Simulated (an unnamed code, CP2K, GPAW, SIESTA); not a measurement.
## Code comparison for LiCrS2 (P1, 4 atoms in the cell)

Self-consistent single point.

```
CELL_PARAMETERS angstrom
      3.49430     0.00000     0.00000
     -1.74715     3.02615     0.00000
      0.00000     0.00000     5.97138
ATOMIC_POSITIONS crystal
  Li 0.99911 0.01088 0.49096
  Cr 0.97461 0.98278 0.99523
  S  0.68711 0.35449 0.78626
  S  0.33917 0.65184 0.22754
```
Moments meant for the start (each program seeds them in its own way; μB, in the order of the atoms Li Cr S S): 0.0 3.0 0.0 0.0.

Shared settings, as the unnamed code writes them: kpoints.mp_grid.grid = 6 6 3; scf.occupations.method = fermi_dirac; scf.occupations.width = 0.02 eV. Potentials and cutoffs stand in the table.

```tsv
code	model	pressure (GPa)	largest force (eV/Å)	gap on the mesh (eV)	size of the net moment (μB/atom)	cutoff
SIESTA	LDA PW92, numerical atomic orbitals DZP, PseudoDojo LDA standard norm-conserving potentials (rewritten from UPF to PSML)	-4.60	1.190	0.517	0.75	grid 350 Ry
unnamed code	LDA (PW92), default PAW files made with PBE	-5.11	1.117	–	0.75	420 eV
GPAW	LDA (Perdew-Wang 92), GPAW PAW datasets LDA (gpaw-data 1.0.1)	-4.83	1.119	0.422	0.75	850 eV
CP2K	LDA (Pade form), GPW, DZVP-MOLOPT-SR-GTH basis, GTH-PADE potentials (GTH_POTENTIALS)	-4.83	1.224	0.685	0.75	grid 600 Ry
```

Size of the force on each atom (eV/Å): Sizes of forces hide their directions.

```json
[
 {"code": "SIESTA", "Li1": "0.119", "Cr2": "1.190", "S3": "0.888", "S4": "0.679"},
 {"code": "unnamed code", "Li1": "0.088", "Cr2": "1.117", "S3": "0.817", "S4": "0.696"},
 {"code": "GPAW", "Li1": "0.097", "Cr2": "1.119", "S3": "0.820", "S4": "0.715"},
 {"code": "CP2K", "Li1": "0.094", "Cr2": "1.224", "S3": "0.884", "S4": "0.725"}
]
```

A dash marks a value that a program does not give, or that is left out as unsure.

No gap is tabulated for the unnamed code: it is not read from that output, or partly filled or unconverged empty levels leave it unsure.

Gaps are read on the mesh.

On the unnamed code's run: with one magnetic atom in the cell only a parallel order is possible.

The spread over the programs that give each value: pressure within 0.51 GPa; largest force within 0.107 eV/Å; gap on the mesh within 0.263 eV; size of the net moment within 0.00 μB/atom.

SIESTA and CP2K use small atom-centred bases, whose incompleteness enters pressures, forces and empty levels differently from a plane-wave cutoff. The unnamed code's pressure is given at a fixed set of plane waves, as the other plane-wave codes print theirs; with its correction for the finite basis it is -5.07 GPa. In the force vectors, SIESTA (by 0.148) and CP2K (by 0.107) lie more than 0.08 eV/Å from the median of the plane-wave programs.

The shared mesh is coarse (it stands for a supercell whose shortest vector is 18 Å), so the values are not converged in it.

The starting cell comes from a database of computed structures (which also holds hypothetical and non-ambient phases and stackings), without a prior relaxation at this level. Its atoms were displaced at random from the sites of space group no. 164.

Keys are those of the unnamed code.
